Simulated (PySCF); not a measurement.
Gas-phase reaction: 2 C3H5 (allyl) + 5 C2H6 → 4 C4H10 (isobutane)

Method: PySCF energies plus ideal-gas RRHO corrections (1 bar). 'Table' is the NASA 1993 thermochemical table (part measured, part estimated). S°(298 K) at PBE0/def2-TZVP differs from the NASA 1993 table for C3H5 (allyl) (-17 J/mol/K); whether the harmonic model or the table's entry is off was not settled. † marks an energy on the PBE0/def2-TZVP geometry and frequencies; other levels use their own. 6-31G* has spherical d functions here. Open shells (unrestricted): C3H5 (allyl) (multiplicity 2); the rest are closed-shell singlets. B3LYP is the form with VWN-RPA correlation. The harmonic model lacks anharmonicity and excited electronic states, which grow with temperature; levels with a mode under 35 cm⁻¹ are left out. Internal rotation in C2H6, C4H10 (isobutane) is treated as a harmonic vibration of one conformer, which makes the entropy rough. The table's entry may be an old estimate for C3H5 (allyl) (not checked at source). Warning, spin contamination: C3H5 (allyl) (HF/6-31G*).

log10 K (1 bar standard state):

```tsv
T (K)	table	B3LYP/6-31G*	B3LYP/def2-TZVP†	BLYP/def2-TZVP†	HF/6-31G*
1000	-2.4	-4.7	-7.3	-9.8	-12.4
1600	-10.8	-11.8	-13.3	-15.0	-17.0
1800	-12.3	-13.0	-14.4	-15.8	-17.8
2000	-13.5	-14.0	-15.2	-16.5	-18.4
2500	-15.5	-15.7	-16.6	-17.6	-19.3
```
Ten kJ in ΔG° is worth 0.52 decades in K at 1000 K and 0.21 at 2500 K.
